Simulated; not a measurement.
Slip systems of AlN (wurtzite)

The numbers are results of PBE (plane waves to 420 eV, PAW), not measurements.

Tilted periodic cells with one fault, atoms relaxed along the normal alone, height of the stack held; peaks read from 12 or 18 points a line.

Scalar-relativistic, no spin-orbit coupling.

| plane, cut and direction | highest fault energy (J/m²) |
|---|---|
| prismatic {10-10}, gap 0.90 Å, along <0001> | [?] |
| prismatic {10-10}, gap 0.90 Å, along 1/3<11-23> | 10.4 |
| prismatic {10-10}, gap 0.90 Å, along 1/3<11-20> | 4.42 |
| prismatic {11-20}, gap 1.57 Å, along <1-100> | [?] |
| pyramidal I {10-11}, gap 0.51 Å, along 1/3<11-20> | 6.39 |

Question: Fill in the missing entries.

Answer: 
- prismatic {10-10}, gap 0.90 Å, along <0001>, highest fault energy (J/m²): 10.5
- prismatic {11-20}, gap 1.57 Å, along <1-100>, highest fault energy (J/m²): 8.39
